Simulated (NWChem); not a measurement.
System meant: C2H7BFN; SMILES CNB(C)F

The following NWChem deck was run.

```
start job
memory heap 200 mb stack 900 mb global 1100 mb
geometry units angstroms noautoz
  B      0.025614     0.507703     0.096708
  F      1.353315     0.463225     0.363077
  C     -0.687237     1.913228     0.015421
  H     -1.759399     1.852989    -0.203845
  H     -0.222204     2.537807    -0.758737
  H     -0.569314     2.461152     0.959638
  N     -0.644227    -0.710556    -0.093193
  C     -0.059732    -2.041630    -0.034310
  H     -1.635331    -0.689942    -0.292465
  H     -0.167948    -2.575420    -0.987954
  H     -0.521128    -2.653453     0.752360
  H      1.005497    -1.949565     0.185985
end
basis spherical
  * library def2-svp
end
dft
  odft
  mult 2
  xc xpbe96 cpbe96
  iterations 150
  mulliken
end
task dft energy
```

End of the output:

```
 Summary of "ao basis" -> "ao basis" (spherical)
 ------------------------------------------------------------------------------
       Tag                 Description            Shells   Functions and Types
 ---------------- ------------------------------  ------  ---------------------
 B                          def2-svp                 6       14   3s2p1d
 F                          def2-svp                 6       14   3s2p1d
 C                          def2-svp                 6       14   3s2p1d
 H                          def2-svp                 3        5   2s1p
 N                          def2-svp                 6       14   3s2p1d

 Summary of "ao basis" -> "ao basis" (spherical)
 ------------------------------------------------------------------------------
       Tag                 Description            Shells   Functions and Types
 ---------------- ------------------------------  ------  ---------------------
 B                          def2-svp                 6       14   3s2p1d
 F                          def2-svp                 6       14   3s2p1d
 C                          def2-svp                 6       14   3s2p1d
 H                          def2-svp                 3        5   2s1p
 N                          def2-svp                 6       14   3s2p1d

      Symmetry analysis of basis
      --------------------------

        a'         72
        a"         33

  number of electrons :                   40
  multiplicity        :                    2
 ------------------------------------------------------------------------
  no. of electrons and multiplicity not compatible                  40
 ------------------------------------------------------------------------
 ------------------------------------------------------------------------
  current input line :
    27: task dft energy
 ------------------------------------------------------------------------
 ------------------------------------------------------------------------
 There is an error in the input file
 ------------------------------------------------------------------------
 For more information see the NWChem manual at https://nwchemgit.github.io

0: no. of electrons and multiplicity not compatible:Received an Error in Communication
```

**Question.** What is wrong, and how is it mended?

**Answer.** The input was rejected before any calculation. Cause: the multiplicity doesn't fit the number of electrons (an even count wants an odd multiplicity, and the reverse). This input runs:
```
start job
memory heap 200 mb stack 900 mb global 1100 mb
geometry units angstroms noautoz
  B      0.025614     0.507703     0.096708
  F      1.353315     0.463225     0.363077
  C     -0.687237     1.913228     0.015421
  H     -1.759399     1.852989    -0.203845
  H     -0.222204     2.537807    -0.758737
  H     -0.569314     2.461152     0.959638
  N     -0.644227    -0.710556    -0.093193
  C     -0.059732    -2.041630    -0.034310
  H     -1.635331    -0.689942    -0.292465
  H     -0.167948    -2.575420    -0.987954
  H     -0.521128    -2.653453     0.752360
  H      1.005497    -1.949565     0.185985
end
basis spherical
  * library def2-svp
end
dft
  xc xpbe96 cpbe96
  iterations 150
  mulliken
end
task dft energy
```
It converges to -259.46927 Ha (PBE/def2-SVP).
